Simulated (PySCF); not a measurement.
Isomers of C2H3NO2. All species are isolated molecules in the gas phase. One relaxed conformer stands for each flexible species; it need not be the lowest. Strings in code marks are SMILES.

The S1 excitation (TDA) from two functionals at the same geometries (PBE0-D4/def2-TZVP), both in PySCF: PBE-D3(BJ)/def2-TZVP and PBE0-D4/def2-TZVP. Excitations are Tamm–Dancoff values on a coarser integration grid. The basis has no diffuse functions, so Rydberg states are missing or too high.

| species | PBE-D3(BJ)/def2-TZVP (eV) |
|---|---|
| `NC(O)=C=O` | 2.95 |
| `N(C=O)C=O` (O–C–N–C torsion 0°, C–N–C–O torsion 0°) | 3.81 |
| `[H]/N=C/OC=O` (N–C–O–C torsion 180°, C–O–C–O torsion 0°) | 4.73 |
| `C=NC(=O)O` (C–N–C–O torsion 65°, O–C–O–H torsion 0°) | 4.07 |
| `N#COCO` | 6.73 |
| `O=C/N=C/O` (O–C–N–C torsion 34°, N–C–O–H torsion 2°) | 3.83 |

Problem. What does PBE0-D4/def2-TZVP give for each?

Solution. 
- `NC(O)=C=O`: 3.07
- `N(C=O)C=O` (O–C–N–C torsion 0°, C–N–C–O torsion 0°): 4.38
- `[H]/N=C/OC=O` (N–C–O–C torsion 180°, C–O–C–O torsion 0°): 5.43
- `C=NC(=O)O` (C–N–C–O torsion 65°, O–C–O–H torsion 0°): 4.69
- `N#COCO`: 7.37
- `O=C/N=C/O` (O–C–N–C torsion 34°, N–C–O–H torsion 2°): 4.37
Over these rows, drawn at random from the members with no instability flagged (it was tested for open shells, ions and some series alone), PBE minus PBE0-D4: mean -0.53 eV, from -0.70 eV to -0.12 eV.
